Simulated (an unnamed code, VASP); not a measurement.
## SbTeCl (1T-SbTeCl, 1 layer) in two plane-wave programs

One calculation is typed for both programs; each brings its own data sets. How far apart do they land? Of the first pair: The structure shown is the start of the unnamed-code relaxation below; VASP solves that cell, so the two are compared at the walk's first step.

Main program and level: unnamed code; plane waves, with VASP 6.6.1 beside it; PBE.

**1. Starting point**

The cell holds 3 atoms: 1 Cl, 1 Sb and 1 Te. Its edges and angles: a = 4.120 Å, b = 4.120 Å, c = 17.879 Å, α = 90.0°, β = 90.0°, γ = 120.0°. Vacuum lies along c.

**2. The unnamed code: relaxation, PBE**

The unnamed code runs on its default PAW (the set named soft_2) files.

The two programs are compared at the cell with which this relaxation starts, whose forces are those of its first step.

Input file input.yaml:

```yaml
crystal:
  lattice:
    - [4.12, 0.0, 0.0]
    - [-2.06, 3.5680246636, 0.0]
    - [0.0, 0.0, 17.8789352372]
  atoms:
    - { symbol: Cl, position: [0.6666666667, 0.3333333333, 0.419488068] }
    - { symbol: Sb, position: [0.0, 0.0, 0.4858580164] }
    - { symbol: Te, position: [0.3333333333, 0.6666666667, 0.580511932] }
kpoints:
  mp_grid: { grid: [12, 12, 1] }
hamiltonian:
  xc: pbe
scf:
  occupations: { method: fermi_dirac, width: 0.05 }
  convergence: { dr2_threshold: 1.0e-08 }
efield:
  axis: 3
  dipole_correction: true
  ramp_position: 0.97
  ramp_width: 0.04
relax:
  f_tol: 0.01
  cell: { fix: [c, alpha, beta] }
output:
  write_potential: true
  write_density: true
  volumetric_format: npy
```

The run is started by

```sh
$ dft run input.yaml --threads 4 --pin off --max-ram 8192MiB --backend cpu --events-out ev --progress --plain --runs-dir out
```

Numbers of over 12 decimals in the logs are rounded to 6 here.

Output:

```text
Warning: relax.cell: scf.convergence.dr2_threshold = 1e-8 eV is looser than the 3e-10 eV advised for a relaxation that steers and ends on the stress (1e-10 eV for each atom of the cell: 3). What an SCF threshold leaves in a stress goes as its square root, and in the free energy as the threshold itself, and one threshold admits the most on a small cell: [figures from the program's tests cut] Set scf.convergence.dr2_threshold to 3e-10 eV or tighter. The threshold is an SCF's pass mark: one that does not reach it within its budget of iterations ends unconverged, or closes short of it on a stop that the run arms, and scf.convergence.dr2_threshold's page says what that costs each kind of run
Engine: dft, aarch64-unknown-linux-gnu
Pseudopotentials: kind: paw
Pseudopotential: Cl, paw, valence charge 7, recommended cutoff 420 eV (normal), Cl.paw
Pseudopotential: Sb, paw, valence charge 15, recommended cutoff 420 eV (normal), Sb.paw
Pseudopotential: Te, paw, valence charge 16, recommended cutoff 420 eV (normal), Te.paw
Functional definition: PBE
  parameter kappa = 0.804
  parameter beta = 0.066725
  exchange = pbe_x(kappa = kappa, mu = beta*pi^2/3)
  correlation = pbe_c(beta = beta)
Crystal: 3 atoms, lattice volume = 262.825 Å³
Basis set: ecut = 420 eV, 5075 PW (Γ), exchange–correlation on 60×60×240 points (8 copies of the dense FFT grid, shifted against one another)
Bands: 23, of which v1, the nominal top of the filled ones, is band 19 counted from 1 (18 counted from 0)
Symmetry: 6 space group operations
Space group: P3m1 (ITA 156), of the structure as read, at distance tolerance 6.4e-5 Å
k-points: 19 of 144 (time reversal used)
Non-local potential: Cl, projectors of the file, l = 0: 2, l = 1: 2, l = 2: 2
Non-local potential: Sb, projectors of the file, l = 0: 2, l = 1: 2, l = 2: 2, l = 3: 2
Non-local potential: Te, projectors of the file, l = 0: 2, l = 1: 2, l = 2: 2, l = 3: 2
PAW form: soft (Blöchl's): semilocal exchange-correlation on the pseudo side does not see the compensation charge
PAW one-centre angular grid: Cl, 110 points (default); XC on 64 Gauss nodes
PAW one-centre angular grid: Sb, 590 points (default); XC on 64 Gauss nodes
PAW one-centre angular grid: Te, 590 points (default); XC on 64 Gauss nodes
Initial density: superposition of atomic densities (neutral atoms: chi_scale 0, normalization atom), corrected by the library's trained network
Initial wavefunctions: pseudopotential atomic-orbital guess
Functional: x = pbe(κ = 0.804, μ = 0.219515), c = pbe(β = 0.066725)
SCF iter   1: F=—  HF=-14544.875229 eV  |F-HF|=—  |Δ(HF+E_count)|=         —  Δρ=1.66e-3  dr2=6.85e-2  ethr=1.77e-3  p=0.061 e·Å  D=4.21e-2 V/Å  ΔV_dip=-0.75 eV  dr2_dipole=2.81e-2  V_vac-E_F(+/−)=4.35/5.10 eV  ⟨swp⟩=9.0  Hψ=2473  notcnv=0
efield: sawtooth ramp at fractional position 0.9700 (set: `efield.ramp_position`, or a place that a band, a saddle search or an elastic batch's reference lends), width 0.0400; the density the first Hamiltonian is built on has a dipole p = 0.061 e·Å; the dipole correction subtracts the counter field D = 4.21e-2 V/Å, which shifts the + side's vacuum level by -0.75 eV against the − side's; the planar-averaged density in the ramp window peaks in size at 1.4e-5 e/Å³
preconditioner: auto → Resta (q_TF=auto, 1.977 Å⁻¹)  ε∞=2.1  [insulator: Δε(μ)=1.522 eV  Ē_g=9.470 eV  σ=0.050 eV  W_gap=1.00  n_scr=40 (ndim 8)  ℏωp=9.7 eV  f_vac=0.649  D(μ)=0.00/eV (n_scr^D=0)  ε∞_Penn≈2.1  vacuum switching on, ρ_ref=6.5e-3 e/Å³]
SCF iter   2: F=—  HF=-14544.888177 eV  |F-HF|=—  |Δ(HF+E_count)|=   1.29e-2  Δρ=2.98e-3  dr2=1.94e-1  ethr=1.80e-4  p=-0.013 e·Å  D=-8.70e-3 V/Å  ΔV_dip=0.16 eV  dr2_dipole=4.52e-2  V_vac-E_F(+/−)=4.92/4.77 eV  ⟨swp⟩=3.8  Hψ=1018  notcnv=0  recentre
SCF iter   3: F=—  HF=-14544.866911 eV  |F-HF|=—  |Δ(HF+E_count)|=   2.13e-2  Δρ=8.78e-4  dr2=8.17e-3  ethr=1.80e-4  p=0.034 e·Å  D=2.31e-2 V/Å  ΔV_dip=-0.41 eV  dr2_dipole=3.53e-3  V_vac-E_F(+/−)=4.59/5.01 eV  ⟨swp⟩=3.4  Hψ=817  notcnv=0
SCF iter   4: F=—  HF=-14544.866155 eV  |F-HF|=—  |Δ(HF+E_count)|=   7.56e-4  Δρ=2.94e-4  dr2=5.26e-4  ethr=2.15e-5  p=0.013 e·Å  D=9.02e-3 V/Å  ΔV_dip=-0.16 eV  dr2_dipole=9.50e-5  V_vac-E_F(+/−)=4.78/4.94 eV  ⟨swp⟩=2.6  Hψ=660  notcnv=0
SCF iter   5: F=—  HF=-14544.866240 eV  |F-HF|=—  |Δ(HF+E_count)|=   8.56e-5  Δρ=1.50e-4  dr2=9.52e-5  ethr=1.39e-6  p=0.009 e·Å  D=6.29e-3 V/Å  ΔV_dip=-0.11 eV  dr2_dipole=9.13e-6  V_vac-E_F(+/−)=4.82/4.94 eV  ⟨swp⟩=2.5  Hψ=634  notcnv=0
[...]
Initial wavefunctions: pseudopotential atomic-orbital guess (no wavefunctions were taken with the density)
iter 1 solved again at ethr=2.00e-6 eV; its pass at ethr=3.10e-3 eV (dr2=7.61e-4 eV) is discarded
SCF iter   1: F=—  HF=-14545.324007 eV  |F-HF|=—  |Δ(HF+E_count)|=         —  Δρ=1.01e-4  dr2=7.67e-7  ethr=2.00e-6  p=0.102 e·Å  D=6.74e-2 V/Å  ΔV_dip=-1.20 eV  dr2_dipole=4.60e-9  V_vac-E_F(+/−)=4.72/5.92 eV  ⟨swp⟩=3.3  Hψ=3603  notcnv=0
efield: sawtooth ramp at fractional position 0.9700 (set: `efield.ramp_position`, or a place that a band, a saddle search or an elastic batch's reference lends), width 0.0400; the density the first Hamiltonian is built on has a dipole p = 0.102 e·Å; the dipole correction subtracts the counter field D = 6.74e-2 V/Å, which shifts the + side's vacuum level by -1.20 eV against the − side's; the planar-averaged density in the ramp window peaks in size at 1.7e-6 e/Å³
eigensolver tolerance schedule: the retry pair's looser diagonalisation over-reported the residual by 990.89 of it (diagonalisation noise at 1.78 of the residual, at the tolerance the schedule requests for it); recorded, not acted on — ethr = c·dr2/N_el stays at c = 1.0e-1
preconditioner: auto → Resta (q_TF=auto, 1.963 Å⁻¹)  ε∞=2.2  [insulator: Δε(μ)=1.575 eV  Ē_g=8.680 eV  σ=0.050 eV  W_gap=1.00  n_scr=40 (ndim 8)  ℏωp=9.5 eV  f_vac=0.632  D(μ)=0.00/eV (n_scr^D=0)  ε∞_Penn≈2.2  vacuum switching on, ρ_ref=5.5e-3 e/Å³]
SCF iter   2: F=—  HF=-14545.325298 eV  |F-HF|=—  |Δ(HF+E_count)|=   1.29e-3  Δρ=5.05e-5  dr2=1.84e-7  ethr=2.02e-9  p=0.102 e·Å  D=6.74e-2 V/Å  ΔV_dip=-1.20 eV  dr2_dipole=1.85e-10  V_vac-E_F(+/−)=4.72/5.92 eV  ⟨swp⟩=3.3  Hψ=968  notcnv=0
SCF iter   3: F=—  HF=-14545.325942 eV  |F-HF|=—  |Δ(HF+E_count)|=   6.44e-4  Δρ=8.56e-6  dr2=1.06e-7  ethr=4.83e-10  p=0.102 e·Å  D=6.74e-2 V/Å  ΔV_dip=-1.20 eV  dr2_dipole=3.25e-8  V_vac-E_F(+/−)=4.72/5.92 eV  ⟨swp⟩=3.0  Hψ=693  notcnv=0
SCF iter   4: F=—  HF=-14545.325968 eV  |F-HF|=—  |Δ(HF+E_count)|=   2.56e-5  Δρ=4.13e-6  dr2=1.38e-7  ethr=2.80e-10  p=0.102 e·Å  D=6.74e-2 V/Å  ΔV_dip=-1.21 eV  dr2_dipole=3.90e-8  V_vac-E_F(+/−)=4.71/5.92 eV  ⟨swp⟩=2.1  Hψ=530  notcnv=0
SCF iter   5: F=—  HF=-14545.325975 eV  |F-HF|=—  |Δ(HF+E_count)|=   6.73e-6  Δρ=1.65e-6  dr2=2.08e-8  ethr=2.80e-10  p=0.102 e·Å  D=6.74e-2 V/Å  ΔV_dip=-1.21 eV  dr2_dipole=5.84e-9  V_vac-E_F(+/−)=4.71/5.92 eV  ⟨swp⟩=1.6  Hψ=470  notcnv=0
SCF iter   6: F=-14545.325977 eV  HF=-14545.325977 eV  |F-HF|=2.44e-7  |Δ(HF+E_count)|=   2.08e-6  Δρ=3.72e-7  dr2=6.16e-10  ethr=2.63e-11  p=0.102 e·Å  D=6.74e-2 V/Å  ΔV_dip=-1.20 eV  dr2_dipole=1.39e-10  V_vac-E_F(+/−)=4.72/5.92 eV  ⟨swp⟩=13.5  Hψ=3221  notcnv=0
SCF 7 converged in 6 iterations: F = -14545.325977 eV  dr2 = 6.16e-10
relax step   7: F+E_penalty+E_count = -14545.32597692 eV  Δ(F+E_penalty+E_count) = -4.556e-4 eV  max|allowed force component| = 3.052e-4 eV/Å  Δτ_max = 0.0000 Å  P = -0.000 GPa  Ω = 273.544 Å³  fix = [c, alpha, beta]  reactions: c -0.000 GPa  stress off target by 1.57e-4 GPa on what of the cell is left free  SCF on the basis re-selected at this cell (its energy is not comparable with the rows above)  (6 SCF iters)
basis re-selected at this cell: Δ(F+E_penalty+E_count) = -4.556e-4 eV, ΔP = -0.002 GPa vs the last step (what re-selecting the basis moved, of the pressure what is left beyond the Pulay correction that the steps carried, after the strain that the cell walked since its last selection, with what the two solves' SCF thresholds leave and, on support functions, any second-order correction that the steps lacked; it is no m [...]
WARN: The output density's exchange-correlation potential varies sharply where the density is thin. Do not read a vacuum level from v_tot or v_xc, or from such a field of the output density. On a cell that repeats whose density bears no net charge and no dipole along the vacuum's axis use v_es (v_loc + v_h of the components); under efield.dipole_correction with no amplitude use v_es + v_field, which holds any externa [...]
SCF converged after 6 iterations
Free energy (F): -14545.325977 eV
Harris-Foulkes:  -14545.325977 eV  (|F-HF|=2.44e-7)
Internal energy: -14545.325977 eV  (E = F + TS)
E sigma→0 (E₀):  -14545.325977 eV
Entropy (-TS):   -0.000000 eV (-0.000 meV/atom)
Fermi energy:    -1.177228 eV
Dipole field:    D = 0.067381 V/Å  (p = 0.101860 e·Å, saw-weighted, corrected)
Work function:   Φ+ = 4.7152 eV   Φ− = 5.9199 eV
Levels:          The Fermi level and band energies are counted from a zero that moves with the ramp; work functions are not
--- Per-component energies (eV) ---
  E_band       = -810.609163
  E_kinetic    = 545.446379
  E_local      = -17184.886080  (includes V_loc(G=0)·N_el)
  E_nonlocal   = 78.815557
  E_hartree    = 8469.336998
  E_xc         = -368.700514
  E_vxc        = -320.590917  (∫ρ·V_xc dr)
  E_paw        = -9894.442809  (= ΣΔE_a)
  E_vpaw       = -866.839450  (= ΣTr[D̂ρ^β])
  E_aug_tail   = -0.000103  (compensation charges beyond the density's cutoff)
  E_efield     = 0.003432  (sawtooth field / dipole correction)
  E_vefield    = -1.228870  (∫n·V_field dr)
  E_ewald      = 3809.101165
  E_smearing   = -0.000000  (= −TS)
  E_closure    = -0.000000  (closes the sum)
  Σ components = -14545.325977   (vs F -14545.325977, Δ=0.00e0)
--- Forces (eV/Å), atoms counted from 1 ---
  atom   1  Cl     0.00000000    -0.00000000     0.00030692
  atom   2  Sb     0.00000000     0.00000000    -0.00026855
  atom   3  Te     0.00000000     0.00000000    -0.00003323
  max |Σ_I F_I| component: 5.13e-6 eV/Å
--- Stress (GPa, compression-positive) ---
       -0.000157       0.000000       0.000000
        0.000000      -0.000157       0.000000
        0.000000       0.000000      -0.000375
  P = ⅓ Tr σ = -0.0002 GPa (-0.002 kbar)
--- Band table (eV; the first three rows and the last of 19) ---
  k-point 0: bands = [... 15 lower, -3.8843, -2.4248, -2.4074, -2.4074, -0.4707, 0.4674, 0.4674, 3.0933]
  k-point 1: bands = [... 15 lower, -3.8918, -2.9047, -2.4707, -2.1964, -0.0983, 0.4594, 0.5814, 3.1768]
  k-point 2: bands = [... 15 lower, -4.0805, -3.3498, -2.6196, -2.0646, 0.0232, 0.8496, 0.9921, 3.3879]
  k-point 18: bands = [... 15 lower, -5.3611, -3.6420, -3.1735, -2.3001, 0.8572, 1.8038, 1.8868, 5.1790]
--- Relaxed structure (6 steps of the walk, 6 accepted, 1 SCFs on fresh bases) ---
  F+E_penalty+E_count = -14545.32597692 eV   max|allowed force component| = 3.052e-4 eV/Å   (the final SCF, on the basis selected at the relaxed cell)
  cell:  # Å, volume = 273.5445 Å³
    - [4.203178, 0, 0]
    - [-2.101589, 3.640059, 0]
    - [0, 0, 17.8789352372]
  atoms:
    - { symbol: Cl, position: [0.666667, 0.333333, 0.403961] }
    - { symbol: Sb, position: [4.153869548886205e-18, 0, 0.492324] }
    - { symbol: Te, position: [0.333333, 0.666667, 0.589573] }
```

Elapsed: 19 s, on 4 threads of Arm Neoverse V1, shared host; peak memory 0.61 GiB.

The column dr2 measures how far the density is from self-consistency, as an energy; F and HF (Harris–Foulkes) agree once it is small.

**3. VASP: single point, PBE, start cell, pair 1**

The same cell, functional, mesh and smearing now go to VASP, with its own data sets.

Lines of VASP's logs that name or quote its potential files are left out.

Input file INCAR:

```
SYSTEM = SbTeCl
PREC = Accurate
ENCUT = 400
EDIFF = 1E-06
NELM = 120
ISMEAR = -1
SIGMA = 0.05
LREAL = .FALSE.
ALGO = Normal
GGA = PE
NBANDS = 15
LORBIT = 11
LWAVE = .FALSE.
LCHARG = .FALSE.
ISIF = 2
LDIPOL = .TRUE.
IDIPOL = 3
DIPOL = 0.5 0.5 0.495
LVHAR = .TRUE.
LASPH = .TRUE.
GGA_COMPAT = .FALSE.
EFERMI = MIDGAP
NELMDL = -8
```

Input file POSCAR:

```
SbTeCl
1.0
    4.1200000000      0.0000000000      0.0000000000
   -2.0600000000      3.5680250000      0.0000000000
    0.0000000000      0.0000000000     17.8789350000
Cl Sb Te
1 1 1
Direct
    0.6666667134      0.3333334268      0.4194880735
    0.0000000000      0.0000000000      0.4858580223
    0.3333332866      0.6666665732      0.5805119265
```

Input file KPOINTS:

```
Automatic mesh
0
Gamma
12 12 1
0 0 0
```

Potentials, in the order of the species: Cl, Sb and Te (PBE family, release 64).

The run is started by

```sh
$ mpirun -np 1 vasp_std
```

Output:

```text
[banner, memory and clock lines left out]
running    1 mpi-ranks, on    1 nodes
 distrk:  each k-point on    1 cores,    1 groups
 distr:  one band on    1 cores,    1 groups

 POSCAR found type information on POSCAR ClSbTe
 POSCAR found :  3 types and       3 ions
 LDA part: xc-table for (Slater+PW92), standard interpolation
 POSCAR, INCAR and KPOINTS ok, starting setup
 FFT: planning ... GRIDC
 FFT: planning ... GRID_SOFT
 FFT: planning ... GRID
 WAVECAR not read
 entering main loop
       N       E                     dE             d eps       ncg     rms          rms(c)
DAV:   1     0.127450609761E+03    0.12745E+03   -0.49857E+03   570   0.692E+02
DAV:   2     0.624794873562E+01   -0.12120E+03   -0.11467E+03   959   0.144E+02
DAV:   3    -0.984604895191E+01   -0.16094E+02   -0.15920E+02   759   0.652E+01
DAV:   4    -0.102511759822E+02   -0.40513E+00   -0.40482E+00   689   0.129E+01
DAV:   5    -0.102605202229E+02   -0.93442E-02   -0.93441E-02   898   0.207E+00
DAV:   6    -0.102606720742E+02   -0.15185E-03   -0.15185E-03   786   0.203E-01
DAV:   7    -0.102606739461E+02   -0.18719E-05   -0.18720E-05   905   0.237E-02
DAV:   8    -0.102606739729E+02   -0.26707E-07   -0.26717E-07   612   0.243E-03    0.856E+00
DAV:   9    -0.100417022250E+02    0.21897E+00   -0.40134E-01   668   0.402E+00    0.556E+00
DAV:  10    -0.100486907936E+02   -0.69886E-02   -0.21997E-01   724   0.287E+00    0.972E-01
DAV:  11    -0.100397971331E+02    0.88937E-02   -0.35921E-02   654   0.139E+00    0.584E-01
DAV:  12    -0.100404988373E+02   -0.70170E-03   -0.16448E-02   689   0.702E-01    0.223E-01
DAV:  13    -0.100404174977E+02    0.81340E-04   -0.12437E-03   661   0.247E-01    0.707E-02
DAV:  14    -0.100404371394E+02   -0.19642E-04   -0.17464E-04   813   0.865E-02    0.423E-02
DAV:  15    -0.100404552285E+02   -0.18089E-04   -0.39117E-05   668   0.379E-02    0.128E-02
DAV:  16    -0.100404649059E+02   -0.96774E-05   -0.52208E-06   710   0.142E-02    0.929E-03
DAV:  17    -0.100404841430E+02   -0.19237E-04   -0.49877E-06   668   0.990E-03    0.482E-03
DAV:  18    -0.100404883825E+02   -0.42395E-05   -0.38599E-07   579   0.422E-03    0.295E-03
DAV:  19    -0.100405060290E+02   -0.17646E-04   -0.20731E-06   661   0.551E-03    0.315E-03
DAV:  20    -0.100405084805E+02   -0.24515E-05   -0.59998E-08   628   0.142E-03    0.272E-03
DAV:  21    -0.100405128949E+02   -0.44144E-05   -0.18202E-07   552   0.164E-03    0.126E-03
DAV:  22    -0.100405151731E+02   -0.22782E-05   -0.10476E-07   593   0.170E-03    0.111E-03
DAV:  23    -0.100405157485E+02   -0.57540E-06   -0.14207E-08   600   0.771E-04
   1 F= -.10040516E+02 E0= -.10040516E+02  d E =-.237701E-07
```

(Continued in part 2 of 2.)

[Lines on the potential files, build, host, timing and source positions are cut from VASP's logs without a mark.]

[Logs are printed without paths, hosts, clocks, repeated set-up lines and the standing remarks that a program may print on its own settings, such as how far it seeks lower states.]

[Hosts, paths, dates, database ids (printed as entryN), source tags and the programs' standing remarks are cut or masked in the printed files.]

[VASP runs that did not converge can be left out without a line of their own.]
